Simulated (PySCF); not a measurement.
Mean harmonic wavenumber (cm⁻¹) of eight compounds of closed-shell metals: PBE-D3(BJ) beside PBE0-D3(BJ), computed with PySCF for isolated molecules in the bases named; differences from unrounded values. The eight are the first of their class met in an unordered collection, after screening for sound electronic states; none was chosen by its value. Each level has its own optimised geometry.

```
molecule                                                      basis  PBE0-D3(BJ)  PBE-D3(BJ)  difference
---------------------------------------------------------  --------  -----------  ----------  ----------
C2H3AlClF, SMILES C=[CH][Al]([F])[Cl]                      def2-SVP         1134           ?           ?
Ga(SH)3 (GaH3S3), SMILES [SH][Ga]([SH])[SH]                def2-SVP          826         793         -33
Al(AsH2)(Me)(OH) (CH₆AlAsO), SMILES [CH3][Al]([OH])[AsH2]  def2-SVP         1186        1146         -40
Al(Me)(OH)(SeH) (CH5AlOSe), SMILES [CH3][Al]([OH])[SeH]    def2-SVP         1205        1167         -38
Mg(Br)(SMe) (CH₃BrMgS), SMILES [Br][Mg][S]C                def2-SVP         1167        1130         -37
C3H9AlO, SMILES C(C)([O][AlH2])C                           def2-SVP         1366           ?           ?
Ga(Cl)(SH)2 (ClGaH2S2), SMILES [SH][Ga]([SH])[Cl]          def2-SVP          743           ?           ?
CH3BrMgO, SMILES C[O][Mg][Br]                              def2-SVP         1240        1193         -46
```

Task: What belongs in the gaps? (The exact figures need the calculation; the answer reports its results.)

Result: 
- C2H3AlClF, SMILES C=[CH][Al]([F])[Cl], PBE-D3(BJ): 1096
- C2H3AlClF, SMILES C=[CH][Al]([F])[Cl], difference: -37
- Ga(Cl)(SH)2 (ClGaH2S2), SMILES [SH][Ga]([SH])[Cl], PBE-D3(BJ): 715
- Ga(Cl)(SH)2 (ClGaH2S2), SMILES [SH][Ga]([SH])[Cl], difference: -29
- C3H9AlO, SMILES C(C)([O][AlH2])C, PBE-D3(BJ): 1322
- C3H9AlO, SMILES C(C)([O][AlH2])C, difference: -44

PBE-D3(BJ) lies below PBE0-D3(BJ) in 8 and above it in 0 of the eight; the mean signed difference is -38 and the largest -46 cm⁻¹.
